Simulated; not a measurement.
A thermal frame of composition Li15Si4, cell Li60Si16, first heated far above this temperature, then brought to it, at a temperature that wasn't checked against the liquidus, so perhaps supercooled [in the run: it was liquid; mean temperature 1009 K (target 1030 K); density 0.98 g/cm³], from MD with r2SCAN at 1030 K. These are r2SCAN (plane waves, PAW) values and carry that method's errors.

```
Property                                          Result
-----------------  -------------------------------------
plane-wave cutoff                                 500 eV
k-points                      one point, (1/4, 1/4, 1/4)
Fermi-Dirac width                               0.089 eV
spin               not polarised; no spin-orbit coupling
```

A check of the k-sampling: on the last frame of the same run a denser mesh moved the r2SCAN forces by 0.030 eV/Å rms, the static pressure by 0.01 GPa and the free energy by 2 meV/atom.

```yaml
crystal:
  lattice:
    - [11.35798, 0.00000, 0.00000]
    - [0.00000, 11.35798, 0.00000]
    - [0.00000, 0.00000, 11.35798]
  atoms:
    - { symbol: Li, position: [0.86673, 0.84363, 0.68553] }
    - { symbol: Li, position: [0.39646, 0.66651, 0.18879] }
    - { symbol: Li, position: [0.60289, 0.80765, 0.80311] }
    - { symbol: Li, position: [0.11124, 0.28360, 0.17835] }
    - { symbol: Li, position: [0.98782, 0.51482, 0.27635] }
    - { symbol: Li, position: [0.33703, 0.93576, 0.40626] }
    - { symbol: Li, position: [0.79146, 0.32192, 0.24315] }
    - { symbol: Li, position: [0.10405, 0.07620, 0.53499] }
    - { symbol: Li, position: [0.89086, 0.01034, 0.48025] }
    - { symbol: Li, position: [0.47808, 0.68721, 0.99739] }
    - { symbol: Li, position: [0.02020, 0.87767, 0.05820] }
    - { symbol: Li, position: [0.83174, 0.84336, 0.26744] }
    - { symbol: Li, position: [0.17844, 0.54102, 0.07295] }
    - { symbol: Li, position: [0.28696, 0.19292, 0.12274] }
    - { symbol: Li, position: [0.95606, 0.20090, 0.04137] }
    - { symbol: Li, position: [0.76080, 0.16559, 0.78130] }
    - { symbol: Li, position: [0.16988, 0.69483, 0.27970] }
    - { symbol: Li, position: [0.20979, 0.67605, 0.90174] }
    - { symbol: Li, position: [0.51853, 0.15824, 0.58024] }
    - { symbol: Li, position: [0.72435, 0.06587, 0.28590] }
    - { symbol: Li, position: [0.54056, 0.50246, 0.11661] }
    - { symbol: Li, position: [0.78342, 0.82396, 0.04162] }
    - { symbol: Li, position: [0.99975, 0.66184, 0.09817] }
    - { symbol: Li, position: [0.30247, 0.08498, 0.63106] }
    - { symbol: Li, position: [0.27630, 0.76708, 0.57311] }
    - { symbol: Li, position: [0.40924, 0.89101, 0.77317] }
    - { symbol: Li, position: [0.70678, 0.00584, 0.65604] }
    - { symbol: Li, position: [0.07022, 0.87431, 0.38613] }
    - { symbol: Li, position: [0.47398, 0.35449, 0.68290] }
    - { symbol: Li, position: [0.68776, 0.33718, 0.98287] }
    - { symbol: Li, position: [0.11452, 0.28896, 0.58890] }
    - { symbol: Li, position: [0.88010, 0.33608, 0.86695] }
    - { symbol: Li, position: [0.08141, 0.94962, 0.75672] }
    - { symbol: Li, position: [0.98386, 0.24997, 0.41324] }
    - { symbol: Li, position: [0.53228, 0.24534, 0.06926] }
    - { symbol: Li, position: [0.21758, 0.49436, 0.72073] }
    - { symbol: Li, position: [0.25657, 0.91332, 0.15099] }
    - { symbol: Li, position: [0.31357, 0.51073, 0.54305] }
    - { symbol: Li, position: [0.55231, 0.51547, 0.82146] }
    - { symbol: Li, position: [0.05943, 0.71092, 0.68028] }
    - { symbol: Li, position: [0.50813, 0.83953, 0.61463] }
    - { symbol: Li, position: [0.78348, 0.55708, 0.88124] }
    - { symbol: Li, position: [0.77241, 0.56211, 0.20319] }
    - { symbol: Li, position: [0.54332, 0.19727, 0.83424] }
    - { symbol: Li, position: [0.94062, 0.48769, 0.52638] }
    - { symbol: Li, position: [0.85097, 0.69261, 0.46528] }
    - { symbol: Li, position: [0.16684, 0.36239, 0.95475] }
    - { symbol: Li, position: [0.36046, 0.41218, 0.88074] }
    - { symbol: Li, position: [0.27428, 0.41207, 0.33152] }
    - { symbol: Li, position: [0.58241, 0.99098, 0.97435] }
    - { symbol: Li, position: [0.52457, 0.39236, 0.36098] }
    - { symbol: Li, position: [0.26370, 0.12623, 0.92220] }
    - { symbol: Li, position: [0.82014, 0.27367, 0.57696] }
    - { symbol: Li, position: [0.86029, 0.97833, 0.90361] }
    - { symbol: Li, position: [0.56695, 0.86764, 0.21327] }
    - { symbol: Li, position: [0.15708, 0.10371, 0.32876] }
    - { symbol: Li, position: [0.55907, 0.70886, 0.42927] }
    - { symbol: Li, position: [0.06395, 0.16236, 0.82234] }
    - { symbol: Li, position: [0.43666, 0.18903, 0.38114] }
    - { symbol: Li, position: [0.63949, 0.54197, 0.60409] }
    - { symbol: Si, position: [0.33712, 0.38934, 0.11489] }
    - { symbol: Si, position: [0.09468, 0.06959, 0.09780] }
    - { symbol: Si, position: [0.92119, 0.75258, 0.89566] }
    - { symbol: Si, position: [0.73253, 0.86488, 0.49166] }
    - { symbol: Si, position: [0.27998, 0.27182, 0.75015] }
    - { symbol: Si, position: [0.67257, 0.36162, 0.74458] }
    - { symbol: Si, position: [0.09890, 0.64363, 0.48242] }
    - { symbol: Si, position: [0.93515, 0.44416, 0.04616] }
    - { symbol: Si, position: [0.70966, 0.47931, 0.40137] }
    - { symbol: Si, position: [0.56747, 0.97383, 0.44642] }
    - { symbol: Si, position: [0.94976, 0.08055, 0.22226] }
    - { symbol: Si, position: [0.92709, 0.09022, 0.68173] }
    - { symbol: Si, position: [0.03159, 0.55602, 0.87601] }
    - { symbol: Si, position: [0.31618, 0.27286, 0.52442] }
    - { symbol: Si, position: [0.40511, 0.66021, 0.73816] }
    - { symbol: Si, position: [0.75993, 0.05467, 0.09481] }
```

### Question
Give the forces on atoms 3, 4, 7, 12, 30, 34, 41, 46, 57, 59 (eV/Å), the static pressure (no kinetic part).

### Answer

```tsv
atom	Fx Fy Fz
Li3	0.935 -0.850 0.379
Li4	-0.595 0.669 -0.097
Li7	0.137 -0.099 -0.118
Li12	0.040 0.242 0.266
Li30	0.997 0.320 -0.316
Li34	-0.377 -0.068 -0.647
Li41	0.423 -0.138 -0.885
Li46	0.236 -0.558 -0.295
Li57	0.328 -0.201 -0.303
Li59	0.221 -1.015 -0.910
```
* **static pressure (no kinetic part)**: -0.18 GPa
